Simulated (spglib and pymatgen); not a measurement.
BaMo2Se2O11 in Cmc2₁

Space group Cmc2₁ (No. 36); a = 16.1036 Å, b = 8.1377 Å, c = 7.9901 Å, α = β = γ = 90.00°

| atom | site | symmetry | x | y | z |
|---|---|---|---|---|---|
| Ba | 4a | m.. | 0.0000 | 0.2315 | 0.8321 |
| Mo | 8b | 1 | 0.1085 | 0.2659 | 0.3403 |
| Se | 8b | 1 | 0.2922 | 0.4155 | 0.1898 |
| O | 8b | 1 | 0.0906 | 0.4753 | 0.3709 |
| O | 4a | m.. | 0.0000 | 0.1855 | 0.4174 |
| O | 8b | 1 | 0.3597 | 0.2733 | 0.1037 |
| O | 8b | 1 | 0.1418 | 0.0067 | 0.8402 |
| O | 8b | 1 | 0.0890 | 0.2439 | 0.1262 |
| O | 8b | 1 | 0.2353 | 0.2799 | 0.3181 |

Problem. How many optical modes are there at Γ, of which symmetry, and which show in IR and Raman spectra?

Solution. Point group mm2, 32 atoms in the primitive cell, 96 modes. Γ = 25A1 + 23A2 + 23B1 + 25B2. Acoustic: A1 + B1 + B2. IR active: 24A1 + 22B1 + 24B2. Raman active: 24A1 + 23A2 + 22B1 + 24B2. Silent: none. (Labels as in phonopy's character tables, standard setting.)

Problem. Which tensor components does the point group allow?

Solution. Point group: mm2
Centre of inversion: no
Chiral (Sohncke) group: no
Spontaneous polarisation: allowed, components z
Dielectric tensor: 3 independent; non-zero ε11, ε22, ε33
Piezoelectric tensor: 5 independent; non-zero d15, d24, d31, d32, d33
Elastic tensor: 9 independent; non-zero C11, C12, C13, C22, C23, C33, C44, C55, C66

(Cartesian frame: a along x, b in the xy plane; Voigt indices.)

Coordinates from mp-554548 of the Materials Project (computed, not measured). Worked out with spglib and pymatgen to 0.01 Å.
